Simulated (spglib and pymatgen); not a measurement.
**Eu(Ni₃S₄)₂ structure problem**

An unreduced description of a crystal follows.

```cif
data_EuNi6S8
_chemical_formula_sum 'Eu1 Ni6 S8'
_space_group_name_H-M_alt 'P 1'
_space_group_IT_number 1
_cell_length_a 6.22847
_cell_length_b 6.22847
_cell_length_c 8.84531
_cell_angle_alpha 89.322
_cell_angle_beta 44.759
_cell_angle_gamma 89.519
loop_
_space_group_symop_operation_xyz
  'x, y, z'
loop_
_atom_site_label
_atom_site_type_symbol
_atom_site_fract_x
_atom_site_fract_y
_atom_site_fract_z
_atom_site_occupancy
Eu1 Eu 0.15649 0.15071 0.21564 1
Ni1 Ni 0.37104 0.58196 0.80854 1
Ni2 Ni 0.53269 0.55781 0.40819 1
Ni3 Ni 0.99484 0.34326 0.78439 1
Ni4 Ni 0.94194 0.71946 0.62274 1
Ni5 Ni 0.31814 0.95816 0.64689 1
Ni6 Ni 0.78029 0.74361 0.02309 1
S1 S 0.50251 0.29801 0.59890 1
S2 S 0.92053 0.42143 0.06834 1
S3 S 0.15649 0.40624 0.47117 1
S4 S 0.57451 0.53397 0.94492 1
S5 S 0.73847 0.76745 0.48636 1
S6 S 0.39245 0.87999 0.36294 1
S7 S 0.15649 0.89518 0.96010 1
S8 S 0.81047 0.00341 0.83238 1
```

Q: Reduce this cell to its standard setting and name the space group.

A: Trigonal, point group -3, Pearson symbol hR15; the primitive cell holds 15 atoms. Sites, in one of the equivalent choices of origin:

Space group R-3, hexagonal axes (No. 148); a = 8.7713 Å, b = 8.7713 Å, c = 10.8783 Å, α = 90.00°, β = 90.00°, γ = 120.00°

| atom | site | symmetry | x | y | z |
|---|---|---|---|---|---|
| Eu | 3a | -3. | 0.0000 | 0.0000 | 0.0000 |
| Ni | 18f | 1 | 0.1793 | 0.1969 | 0.3895 |
| S | 18f | 1 | 0.0607 | 0.3573 | 0.0866 |
| S | 6c | 3. | 0.0000 | 0.0000 | 0.2555 |

The structure is the DFT-relaxed one (GGA, GGA+U or r2SCAN) of Materials Project entry mp-695771. By spglib and pymatgen, symprec 0.01 Å.
